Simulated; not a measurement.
## TiMn, from a guessed structure to a relaxed one

Starting from a made-up structure for TiMn, the aim is the relaxed cell, its shortest contacts and, where a second run follows, its electronic structure.

Main program and level: unnamed code; DFT, PBE, plane-wave PAW, files of the set soft_1, scalar-relativistic, ferromagnetic start, cell and ions relaxed at zero pressure; PAW set soft_1, in the first sound run; inputs show where later runs differ.

### Step 1. Set-up

It takes space group C2/m (No. 12, monoclinic). Conventional cell: a = 9.444 Å, b = 2.779 Å, c = 4.374 Å, α = 90.00°, β = 108.39°, γ = 90.00°. Mn has 7 Ti at 2.55 to 2.63 Å and 3 Mn at 2.76 to 2.78 Å nearest. Nearest to Ti lie 7 Mn at 2.55 to 2.63 Å and 2 Ti at 2.78 Å. Farther neighbours are not listed.

### Step 2. Relaxation of the guess

The guessed cell has no reason to be at equilibrium. It is relaxed with the atoms, within the space group of the guess.

File input.yaml:

```yaml
crystal:
  lattice:
    - [4.722, -1.3895, 0.0]
    - [4.722, 1.3895, 0.0]
    - [-1.379924488, 0.0, 4.15062458]
  atoms:
    - { symbol: Mn, position: [0.1187, 0.1187, 0.2821], spin: 4.0 }
    - { symbol: Mn, position: [0.8813, 0.8813, 0.7179], spin: 4.0 }
    - { symbol: Ti, position: [0.3777, 0.3777, 0.2046], spin: 1.0 }
    - { symbol: Ti, position: [0.6223, 0.6223, 0.7954], spin: 1.0 }
magnetization:
  spin_polarized: true
kpoints:
  mp_grid: { grid: [10, 10, 7] }
scf:
  occupations: { method: fermi_dirac, width: 0.05 }
hamiltonian:
  xc: pbe
  pseudopotentials: { kind: paw, paw: { folder: soft_1 } }
relax:
  f_tol: 0.015
  max_steps: 70
  cell: {}
output:
  forces: true
  stress: true
```

On the command line:

```console
> dft run input.yaml --threads 4 --pin off --max-ram 10240MiB --backend cpu --events-out ev --progress --plain --runs-dir out
```

Numbers of over 12 decimals in the logs are rounded to 6 here.

Output:

```text
Engine: dft, x86_64-unknown-linux-gnu
Pseudopotentials: kind: paw
Pseudopotential: Mn, paw, valence charge 15, recommended cutoff 420 eV (normal), soft_1/Mn.paw
Pseudopotential: Ti, paw, valence charge 12, recommended cutoff 420 eV (normal), soft_1/Ti.paw
Functional definition: PBE
  parameter kappa = 0.804
  parameter beta = 0.066725
  exchange = pbe_x(kappa = kappa, mu = beta*pi^2/3)
  correlation = pbe_c(beta = beta)
Crystal: 4 atoms, lattice volume = 54.466 Å³
Basis set: ecut = 420 eV, 1083 PW (Γ), exchange–correlation on 72×72×60 points (8 copies of the dense FFT grid, shifted against one another)
Bands: 39, of which v1, the nominal top of the filled ones, is band 27 counted from 1 (26 counted from 0)
Symmetry: 4 space group operations
Space group: C2/m (ITA 12), of the structure as read, at distance tolerance 3.8e-5 Å
Magnetic group: BNS 12.58 (UNI 65), of the structure as read, at distance tolerance 3.8e-5 Å
k-points: 196 of 700
Non-local potential: Mn, projectors of the file, l = 0: 3, l = 1: 2, l = 2: 3, l = 3: 1
Non-local potential: Ti, projectors of the file, l = 0: 3, l = 1: 2, l = 2: 3, l = 3: 1
PAW form: soft (Blöchl's): semilocal exchange-correlation on the pseudo side does not see the compensation charge
PAW one-centre angular grid: Mn, 590 points (default); XC on 64 Gauss nodes
PAW one-centre angular grid: Ti, 590 points (default); XC on 64 Gauss nodes
Initial density: superposition of atomic densities (chi_scale 0.1, normalization cell)
Starting moments: Σ|m| = 10 μB on 4 of 4 sites
Initial wavefunctions: pseudopotential atomic-orbital guess
Functional: x = pbe(κ = 0.804, μ = 0.219515), c = pbe(β = 0.066725)
SCF iter   1: F=—  HF=-12793.804541 eV  |F-HF|=—  |Δ(HF+E_count)|=         —  Δρ=8.60e-2 (↑8.60e-2 ↓4.22e-2)  dr2=2.15e0  dr2_m=1.81e0  M=7.006 μB ∫|m|=7.047 μB  β_m=0.30  ethr=3.10e-3  ⟨swp⟩=4.2  Hψ=46688  notcnv=0
Mixer restart at iter 1: flushing history
preconditioner: auto → Kerker (q_TF=auto, 2.724 Å⁻¹)  [metal: Δε(μ)=0.005 eV  Ē_g=5.560 eV  σ=0.050 eV  W_gap=0.02  n_scr=16 (ndim 8)  ℏωp=23.6 eV  f_vac=0.000  D(μ)=4.43/eV (n_scr^D=54)]
spin=Collinear: Kerker preconditioning applied to the charge; magnetization (m = ρ↑ − ρ↓) channel mixes plain (no charge-response kernel on spin).
SCF iter   2: F=—  HF=-12793.806257 eV  |F-HF|=—  |Δ(HF+E_count)|=   1.72e-3  Δρ=5.72e-2 (↑5.72e-2 ↓4.06e-2)  dr2=8.62e-1  dr2_m=1.06e0  M=6.668 μB ∫|m|=6.740 μB  β_m=0.63  ethr=3.10e-3  ⟨swp⟩=2.0  Hψ=21627  notcnv=0  defer=1086
SCF iter   3: F=—  HF=-12795.834238 eV  |F-HF|=—  |Δ(HF+E_count)|=    2.03e0  Δρ=3.95e-2 (↑3.95e-2 ↓2.93e-2)  dr2=9.87e-2  dr2_m=5.67e-1  M=5.066 μB ∫|m|=5.690 μB  β_m=0.75  ethr=1.60e-3  ⟨swp⟩=2.4  Hψ=25159  notcnv=0  defer=1086
SCF iter   4: F=—  HF=-12797.054945 eV  |F-HF|=—  |Δ(HF+E_count)|=         —  Δρ=5.63e-2 (↑5.63e-2 ↓5.61e-2)  dr2=7.73e-2  dr2_m=1.54e0  M=2.421 μB ∫|m|=4.532 μB  β_m=1.00  ethr=1.83e-4  ⟨swp⟩=2.2  Hψ=30176  notcnv=0  defer=1094
Mixer restart at iter 4: flushing history
SCF iter   5: F=—  HF=-12796.848634 eV  |F-HF|=—  |Δ(HF+E_count)|=   2.06e-1  Δρ=1.24e-2 (↑9.89e-3 ↓1.24e-2)  dr2=3.31e-2  dr2_m=5.84e-2  M=2.226 μB ∫|m|=4.188 μB  β_m=0.75  ethr=9.26e-5  ⟨swp⟩=2.3  Hψ=27585  notcnv=0  defer=730
SCF iter   6: F=—  HF=-12796.856612 eV  |F-HF|=—  |Δ(HF+E_count)|=   7.98e-3  Δρ=1.30e-2 (↑1.30e-2 ↓7.83e-3)  dr2=1.29e-2  dr2_m=5.20e-2  M=2.088 μB ∫|m|=3.946 μB  β_m=0.88  ethr=6.12e-5  ⟨swp⟩=2.1  Hψ=24934  notcnv=0  defer=785
SCF iter   7: F=—  HF=-12796.854147 eV  |F-HF|=—  |Δ(HF+E_count)|=   2.47e-3  Δρ=5.04e-3 (↑1.71e-3 ↓5.04e-3)  dr2=7.18e-3  dr2_m=5.32e-3  M=2.071 μB ∫|m|=3.888 μB  β_m=0.94  ethr=2.38e-5  ⟨swp⟩=2.0  Hψ=30037  notcnv=0  defer=803
SCF iter   8: F=—  HF=-12796.854499 eV  |F-HF|=—  |Δ(HF+E_count)|=   3.53e-4  Δρ=4.75e-3 (↑4.75e-3 ↓2.02e-3)  dr2=4.76e-3  dr2_m=5.66e-3  M=1.898 μB ∫|m|=3.586 μB  β_m=0.97  ethr=1.33e-5  ⟨swp⟩=2.0  Hψ=27811  notcnv=0  defer=781
SCF iter   9: F=—  HF=-12796.853119 eV  |F-HF|=—  |Δ(HF+E_count)|=   1.38e-3  Δρ=1.30e-3 (↑1.11e-3 ↓1.30e-3)  dr2=8.33e-5  dr2_m=7.04e-4  M=1.836 μB ∫|m|=3.469 μB  β_m=0.98  ethr=8.81e-6  ⟨swp⟩=2.1  Hψ=23797  notcnv=0  defer=781
SCF iter  10: F=—  HF=-12796.853570 eV  |F-HF|=—  |Δ(HF+E_count)|=   4.50e-4  Δρ=1.20e-3 (↑4.08e-4 ↓1.20e-3)  dr2=1.35e-3  dr2_m=1.28e-4  M=1.763 μB ∫|m|=3.340 μB  β_m=0.98  ethr=1.54e-7  ⟨swp⟩=2.1  Hψ=26396  notcnv=0  defer=769
SCF iter  11: F=—  HF=-12796.853980 eV  |F-HF|=—  |Δ(HF+E_count)|=   4.10e-4  Δρ=1.84e-3 (↑1.84e-3 ↓1.27e-3)  dr2=3.19e-4  dr2_m=1.18e-3  M=1.658 μB ∫|m|=3.179 μB  β_m=0.53  ethr=1.54e-7  ⟨swp⟩=2.4  Hψ=28315  notcnv=0  defer=774
SCF iter  12: F=—  HF=-12796.854781 eV  |F-HF|=—  |Δ(HF+E_count)|=   8.01e-4  Δρ=2.40e-3 (↑2.40e-3 ↓1.89e-3)  dr2=1.32e-4  dr2_m=2.27e-3  M=1.530 μB ∫|m|=2.973 μB  β_m=0.77  ethr=1.54e-7  ⟨swp⟩=2.2  Hψ=26788  notcnv=0  defer=771
SCF iter  13: F=-12796.855687 eV  HF=-12796.855888 eV  |F-HF|=2.01e-4  |Δ(HF+E_count)|=   1.11e-3  Δρ=1.97e-3 (↑1.86e-3 ↓1.97e-3)  dr2=4.06e-5  dr2_m=1.83e-3  M=1.365 μB ∫|m|=2.707 μB  β_m=0.81  ethr=1.54e-7  ⟨swp⟩=2.6  Hψ=29937  notcnv=0  defer=771
SCF iter  14: F=-12796.854483 eV  HF=-12796.854873 eV  |F-HF|=3.90e-4  |Δ(HF+E_count)|=   1.02e-3  Δρ=2.66e-3 (↑2.66e-3 ↓2.13e-3)  dr2=1.26e-4  dr2_m=2.84e-3  M=1.541 μB ∫|m|=2.998 μB  β_m=1.00  ethr=7.51e-8  ⟨swp⟩=3.0  Hψ=31200  notcnv=0  defer=764  recentre
SCF iter  15: F=-12796.855503 eV  HF=-12796.856424 eV  |F-HF|=9.21e-4  |Δ(HF+E_count)|=   1.55e-3  Δρ=2.65e-3 (↑2.65e-3 ↓1.42e-3)  dr2=6.74e-4  dr2_m=2.05e-3  M=1.306 μB ∫|m|=2.598 μB  β_m=0.44  ethr=7.51e-8  ⟨swp⟩=3.0  Hψ=34841  notcnv=0  defer=752
SCF iter  16: F=-12796.856276 eV  HF=-12796.856257 eV  |F-HF|=1.89e-5  |Δ(HF+E_count)|=   1.67e-4  Δρ=3.89e-4 (↑3.67e-4 ↓3.89e-4)  dr2=3.34e-5  dr2_m=5.75e-5  M=1.248 μB ∫|m|=2.490 μB  β_m=0.92  ethr=7.51e-8  ⟨swp⟩=2.5  Hψ=29767  notcnv=0  defer=754
SCF iter  17: F=-12796.855892 eV  HF=-12796.856431 eV  |F-HF|=5.39e-4  |Δ(HF+E_count)|=   1.74e-4  Δρ=2.97e-3 (↑2.97e-3 ↓2.17e-3)  dr2=2.78e-4  dr2_m=3.24e-3  M=1.137 μB ∫|m|=2.246 μB  β_m=0.96  ethr=6.18e-8  ⟨swp⟩=3.0  Hψ=31815  notcnv=0  defer=765  recentre
SCF iter  18: F=-12796.856314 eV  HF=-12796.856332 eV  |F-HF|=1.78e-5  |Δ(HF+E_count)|=   9.94e-5  Δρ=4.83e-4 (↑3.92e-4 ↓4.83e-4)  dr2=7.40e-6  dr2_m=9.35e-5  M=1.242 μB ∫|m|=2.463 μB  β_m=0.87  ethr=6.18e-8  ⟨swp⟩=3.0  Hψ=31413  notcnv=0  defer=752
[...]
relax step   7: F+E_penalty+E_count = -12797.89819504 eV  Δ(F+E_penalty+E_count) = -1.353e-3 eV  max|allowed force component| = 3.857e-2 eV/Å  Δτ_max = 0.0090 Å  P = -0.761 GPa  Ω = 53.263 Å³  energy of the carried Pulay correction = +1.333e-3 eV  (10 SCF iters, dr2 threshold 4.00e-7 eV, accepted)
relax step   8: F+E_penalty+E_count = -12797.89950480 eV  Δ(F+E_penalty+E_count) = -1.310e-3 eV  max|allowed force component| = 1.725e-2 eV/Å  Δτ_max = 0.0035 Å  P = -0.005 GPa  Ω = 53.044 Å³  energy of the carried Pulay correction = +1.579e-3 eV  (10 SCF iters, dr2 threshold 4.00e-7 eV, accepted)
relax step   9: F+E_penalty+E_count = -12797.89960186 eV  Δ(F+E_penalty+E_count) = -9.706e-5 eV  max|allowed force component| = 2.926e-3 eV/Å  Δτ_max = 0.0011 Å  P = +0.027 GPa  Ω = 53.040 Å³  energy of the carried Pulay correction = +1.584e-3 eV  (9 SCF iters, dr2 threshold 1.04e-7 eV, accepted)
relax step  10: F+E_penalty+E_count = -12797.89960104 eV  Δ(F+E_penalty+E_count) = +8.140e-7 eV  max|allowed force component| = 1.171e-3 eV/Å  Δτ_max = 0.0001 Å  P = +0.005 GPa  Ω = 53.048 Å³  energy of the carried Pulay correction = +1.575e-3 eV  (8 SCF iters, dr2 threshold 2.18e-8 eV, accepted)
relax step  11: F+E_penalty+E_count = -12797.90074482 eV  Δ(F+E_penalty+E_count) = -1.144e-3 eV  max|allowed force component| = 1.540e-3 eV/Å  Δτ_max = 0.0000 Å  P = +0.043 GPa  Ω = 53.048 Å³  stress off target by 1.46e-1 GPa  SCF on the basis re-selected at this cell (its energy is not comparable with the rows above)  (12 SCF iters)
relax step  12: F+E_penalty+E_count = -12797.90074806 eV  Δ(F+E_penalty+E_count) = -3.238e-6 eV  max|allowed force component| = 5.986e-4 eV/Å  Δτ_max = 0.0002 Å  P = +0.003 GPa  Ω = 53.060 Å³  energy of the carried Pulay correction = -1.584e-5 eV  (7 SCF iters, dr2 threshold 5.35e-8 eV, accepted)
iter 1 solved again at ethr=8.70e-9 eV; its pass at ethr=3.10e-3 eV (dr2=4.70e-6 eV) is discarded
SCF iter   1: F=—  HF=-12797.900764 eV  |F-HF|=—  |Δ(HF+E_count)|=         —  Δρ=1.21e-6 (↑1.21e-6 ↓1.18e-6)  dr2=5.90e-10  dr2_m=7.66e-11  M=-0.000 μB ∫|m|=0.000 μB  β_m=0.65  ethr=8.70e-9  ⟨swp⟩=4.2  Hψ=95036  notcnv=0
preconditioner: auto → none  [metal: Δε(μ)=0.005 eV  Ē_g=4.345 eV  σ=0.050 eV  W_gap=0.02  n_scr=6 (ndim 8)  ℏωp=23.9 eV  f_vac=0.000  D(μ)=2.76/eV (n_scr^D=34)]
SCF iter   2: F=—  HF=-12797.900764 eV  |F-HF|=—  |Δ(HF+E_count)|=   1.52e-7  Δρ=5.84e-7 (↑4.37e-7 ↓5.84e-7)  dr2=3.63e-10  dr2_m=3.55e-11  M=-0.000 μB ∫|m|=0.000 μB  β_m=0.44  ethr=1.09e-12  ⟨swp⟩=2.8  Hψ=28037  notcnv=0
SCF iter   3: F=—  HF=-12797.900764 eV  |F-HF|=—  |Δ(HF+E_count)|=  2.96e-10  Δρ=3.77e-7 (↑3.68e-7 ↓3.77e-7)  dr2=3.53e-11  dr2_m=2.26e-11  M=-0.000 μB ∫|m|=0.000 μB  β_m=0.53  ethr=1.00e-12  ⟨swp⟩=2.0  Hψ=19565  notcnv=0
SCF iter   4: F=—  HF=-12797.900764 eV  |F-HF|=—  |Δ(HF+E_count)|=  5.64e-10  Δρ=2.23e-7 (↑1.33e-7 ↓2.23e-7)  dr2=1.40e-11  dr2_m=1.13e-11  M=-0.000 μB ∫|m|=0.000 μB  β_m=0.76  ethr=1.00e-12  ⟨swp⟩=1.0  Hψ=15290  notcnv=0
SCF iter   5: F=—  HF=-12797.900764 eV  |F-HF|=—  |Δ(HF+E_count)|=  1.82e-10  Δρ=9.42e-8 (↑9.42e-8 ↓7.59e-8)  dr2=9.11e-12  dr2_m=2.04e-12  M=0.000 μB ∫|m|=0.000 μB  β_m=0.74  ethr=1.00e-12  ⟨swp⟩=1.3  Hψ=15646  notcnv=0
SCF iter   6: F=—  HF=-12797.900764 eV  |F-HF|=—  |Δ(HF+E_count)|=  2.00e-11  Δρ=5.48e-8 (↑3.65e-8 ↓5.48e-8)  dr2=4.06e-12  dr2_m=5.01e-14  M=0.000 μB ∫|m|=0.000 μB  β_m=0.67  ethr=1.00e-12  ⟨swp⟩=1.0  Hψ=15288  notcnv=0
SCF iter   7: F=—  HF=-12797.900764 eV  |F-HF|=—  |Δ(HF+E_count)|=  1.82e-12  Δρ=1.94e-8 (↑1.94e-8 ↓1.70e-8)  dr2=5.77e-13  dr2_m=1.35e-14  M=0.000 μB ∫|m|=0.000 μB  β_m=0.57  ethr=1.00e-12  ⟨swp⟩=1.0  Hψ=15288  notcnv=0
SCF iter   8: F=—  HF=-12797.900764 eV  |F-HF|=—  |Δ(HF+E_count)|=  1.82e-12  Δρ=1.30e-8 (↑4.38e-9 ↓1.30e-8)  dr2=1.71e-13  dr2_m=1.82e-14  M=0.000 μB ∫|m|=0.000 μB  β_m=0.79  ethr=1.00e-12  ⟨swp⟩=1.0  Hψ=15288  notcnv=0
SCF iter   9: F=-12797.900764 eV  HF=-12797.900764 eV  |F-HF|=1.82e-12  |Δ(HF+E_count)|=  5.46e-12  Δρ=2.80e-8 (↑2.76e-8 ↓2.80e-8)  dr2=2.42e-12  dr2_m=3.88e-16  M=0.000 μB ∫|m|=0.000 μB  ethr=1.00e-12  ⟨swp⟩=2.0  Hψ=34243  notcnv=0
the starting moments were not kept: the SCF closed with an absolute magnetisation of 1.2e-7 μB, where they sum to 10 μB in size (4 sites). That is at most 0.1 of that sum. Measured as dr2_m measures the in/out step, that magnetisation stands 2.5e-15 eV from none, at or under the dr2_threshold of 4.0e-11 eV: it is no larger than a step whose dr2_m would equal this threshold.
SCF 13 converged in 9 iterations: F = -12797.900764 eV  dr2 = 2.42e-12
relax step  13: F+E_penalty+E_count = -12797.90076376 eV  Δ(F+E_penalty+E_count) = -1.570e-5 eV  max|allowed force component| = 5.850e-4 eV/Å  Δτ_max = 0.0000 Å  P = +0.003 GPa  Ω = 53.060 Å³  stress off target by 7.95e-3 GPa  SCF on the basis re-selected at this cell (its energy is not comparable with the rows above)  (9 SCF iters)
basis re-selected at this cell: Δ(F+E_penalty+E_count) = -1.570e-5 eV, ΔP = -0.000 GPa vs the last step (what re-selecting the basis moved, of the pressure what is left beyond the Pulay correction that the steps carried, after the strain that the cell walked since its last selection, with what the two solves' SCF thresholds leave and, on support functions, any second-order correction that the steps lacked; it is no m [...]
SCF converged after 9 iterations
Magnetization: 0.0000 μB (27.0000 up, 27.0000 down)
Absolute magnetization: 0.0000 μB (∫|ρ↑−ρ↓|, with the PAW one-centre terms)
Spin contamination: 0.0000 ħ² per cell (⟨S²⟩ above its minimum at these occupations)
Per-site moments (μB) at R_I (Å): [(-2.2367866126019046e-8, 1.022071), (-2.23678660566238e-8, 1.022071), (2.3689051029759276e-8, 1.045720), (2.3689051226373874e-8, 1.045720)]
Free energy (F): -12797.900764 eV
Harris-Foulkes:  -12797.900764 eV  (|F-HF|=1.82e-12)
Internal energy: -12797.878037 eV  (E = F + TS)
E sigma→0 (E₀):  -12797.889400 eV
Entropy (-TS):   -0.022727 eV (-5.682 meV/atom)
Fermi energy:    16.767933 eV
--- Per-component energies (eV) ---
  E_band       = -641.434486
  E_kinetic    = 1208.653723
  E_local      = -5584.860232  (includes V_loc(G=0)·N_el)
  E_nonlocal   = 1028.459861
  E_hartree    = 2161.900341
  E_xc         = -455.413661
  E_vxc        = -576.575192  (∫ρ·V_xc dr)
  E_paw        = -4734.237322  (= ΣΔE_a)
  E_vpaw       = -1040.913435  (= ΣTr[D̂ρ^β])
  E_aug_tail   = 0.000049  (compensation charges beyond the density's cutoff)
  E_ewald      = -6422.380797
  E_smearing   = -0.022727  (= −TS)
  E_closure    = 0.000000  (closes the sum)
  Σ components = -12797.900764   (vs F -12797.900764, Δ=0.00e0)
--- Forces (eV/Å), atoms counted from 1 ---
  atom   1  Mn    -0.00045604     0.00000000     0.00022256
  atom   2  Mn     0.00045604     0.00000000    -0.00022256
  atom   3  Ti    -0.00026034     0.00000000    -0.00058505
  atom   4  Ti     0.00026034     0.00000000     0.00058505
  max |Σ_I F_I| component: 1.08e-19 eV/Å
--- Stress (GPa, compression-positive) ---
        0.002675       0.000000       0.002121
        0.000000      -0.001544       0.000000
        0.002121       0.000000       0.007102
  P = ⅓ Tr σ = 0.0027 GPa (0.027 kbar)
--- Relaxed structure (11 steps of the walk, 11 accepted, 2 SCFs on fresh bases) ---
  F+E_penalty+E_count = -12797.90076376 eV   max|allowed force component| = 5.850e-4 eV/Å   (the final SCF, on the basis selected at the relaxed cell)
  cell:  # Å, volume = 53.0598 Å³
    - [4.824478, -1.479061, -0.201039]
    - [4.824478, 1.479061, -0.201039]
    - [-1.586584, -8.140121341249692e-17, 3.784026]
  atoms:
    - { symbol: Mn, position: [0.136316, 0.136316, 0.386336] }
    - { symbol: Mn, position: [0.863684, 0.863684, 0.613664] }
    - { symbol: Ti, position: [0.383642, 0.383642, 0.133644] }
    - { symbol: Ti, position: [0.616358, 0.616358, 0.866356] }
```

Run time: 91 s. Hardware: 4 threads of Intel Xeon 6975P-C (Granite Rapids), shared host; peak memory 0.96 GiB; 5.7 min of CPU time.

Relaxation path:

| step | energy less that of the first step (eV) | largest force component (eV/Å) | pressure (GPa) | volume (Å³) |
| --- | --- | --- | --- | --- |
| 1 | 0.0000 | 0.6698 | 1.30 | 54.47 |
| 2 | -0.2904 | 0.4386 | -3.03 | 54.99 |
| 3 | -0.3552 | 0.8656 | 3.51 | 53.06 |
| 4 | -0.7358 | 0.6862 | 1.27 | 53.14 |
| 5 | -0.8866 | 0.8903 | 5.19 | 51.97 |
| 6 | -1.0405 | 0.1481 | -0.46 | 53.14 |
| 7 | -1.0418 | 0.0386 | -0.76 | 53.26 |
| 8 | -1.0432 | 0.0172 | 0.00 | 53.04 |
| 9 | -1.0433 | 0.0029 | 0.03 | 53.04 |
| 10 | -1.0433 | 0.0012 | 0.01 | 53.05 |
| 11* | -1.0444 | 0.0015 | 0.04 | 53.05 |
| 12 | -1.0444 | 0.0006 | 0.00 | 53.06 |
| 13* | -1.0444 | 0.0006 | 0.00 | 53.06 |

Relaxation steps marked * repeat the geometry before them on a plane-wave basis chosen anew for their cell, so energy and pressure can jump there.

The run keeps the 4 symmetry operations that it works with, so distortions that break them were not tested.

| cell as run | before | after | change |
| --- | --- | --- | --- |
| a (Å) | 4.922 | 5.050 | +2.6 % |
| b (Å) | 4.922 | 5.050 | +2.6 % |
| c (Å) | 4.374 | 4.103 | -6.2 % |
| α (°) | 107.62 | 113.96 | +5.9 % |
| β (°) | 107.62 | 113.96 | +5.9 % |
| γ (°) | 32.79 | 34.06 | +3.9 % |
| volume (Å³/atom) | 13.62 | 13.26 | -2.6 % |

The atoms that moved most (Å, as changes of fractional coordinates times the final cell):

| atom | dx | dy | dz | length |
| --- | --- | --- | --- | --- |
| Mn1 | 0.005 | 0.000 | 0.387 | 0.387 |
| Mn2 | -0.005 | 0.000 | -0.387 | 0.387 |
| Ti3 | 0.170 | 0.000 | -0.271 | 0.320 |
| Ti4 | -0.170 | 0.000 | 0.271 | 0.320 |

The relaxed structure:

```cif
data_structure
_symmetry_space_group_name_H-M 'P 1'
_symmetry_Int_Tables_number 1
_cell_length_a 5.0501
_cell_length_b 5.0501
_cell_length_c 4.1032
_cell_angle_alpha 113.961
_cell_angle_beta 113.961
_cell_angle_gamma 34.061
_cell_volume 53.06
loop_
_atom_site_label
_atom_site_type_symbol
_atom_site_fract_x
_atom_site_fract_y
_atom_site_fract_z
_atom_site_occupancy
Mn1 Mn 0.13632 0.13632 0.38634 1
Mn2 Mn 0.86368 0.86368 0.61366 1
Ti3 Ti 0.38364 0.38364 0.13364 1
Ti4 Ti 0.61636 0.61636 0.86636 1
```

This step gave:

| Item | Value |
| --- | --- |
| free energy | -12797.9008 eV |
| energy at zero smearing | -12797.8894 eV |
| smearing term TS | 0.02273 eV |
| Fermi energy | 16.77 eV |
| electrons | 54 |
| symmetry operations | 4 |
| pressure | 0.002744 GPa |

Shortest distances by pair of elements, guess and relaxed (not always the same contact):

```
 pair  guess (Å)  relaxed (Å)
Mn–Mn      2.761        2.478
Mn–Ti      2.551        2.535
Ti–Ti      2.779        2.766
```

The relaxation ends with a largest force component of 5.9e-4 eV/Å and a pressure of 0.00 GPa. No moment survives the cycle: this start ends non-magnetic.

(Continued in part 2 of 2.)

[Logs are printed without paths, hosts, clocks, repeated set-up lines and the standing remarks that a program may print on its own settings, such as how far it seeks lower states.]

[Hosts, paths, dates, database ids (printed as entryN), source tags and the programs' standing remarks are cut or masked in the printed files.]
